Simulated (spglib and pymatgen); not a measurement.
Space group I4₁md (No. 109); a = 4.217 Å, b = 4.217 Å, c = 14.237 Å, α = 90.00°, β = 90.00°, γ = 90.00°

```tsv
atom	site	symmetry	x	y	z
Nd	4a	2mm.	0.0000	0.0000	0.1250
Ga	4a	2mm.	0.0000	0.0000	0.5416
Si	4a	2mm.	0.0000	0.0000	0.7084
```

### Question
Expand the sites to the full conventional cell.

### Answer
12 atoms, in fractional coordinates:

| atom | x | y | z |
|---|---|---|---|
| Nd | 0.0000 | 0.0000 | 0.1250 |
| Nd | 0.0000 | 0.5000 | 0.3750 |
| Nd | 0.5000 | 0.0000 | 0.8750 |
| Nd | 0.5000 | 0.5000 | 0.6250 |
| Ga | 0.0000 | 0.0000 | 0.5417 |
| Ga | 0.0000 | 0.5000 | 0.7917 |
| Ga | 0.5000 | 0.0000 | 0.2917 |
| Ga | 0.5000 | 0.5000 | 0.0417 |
| Si | 0.0000 | 0.0000 | 0.7083 |
| Si | 0.0000 | 0.5000 | 0.9583 |
| Si | 0.5000 | 0.0000 | 0.4583 |
| Si | 0.5000 | 0.5000 | 0.2083 |

Structure: Materials Project mp-1220152, relaxed with DFT. (spglib and pymatgen; tolerance 0.01 Å.)
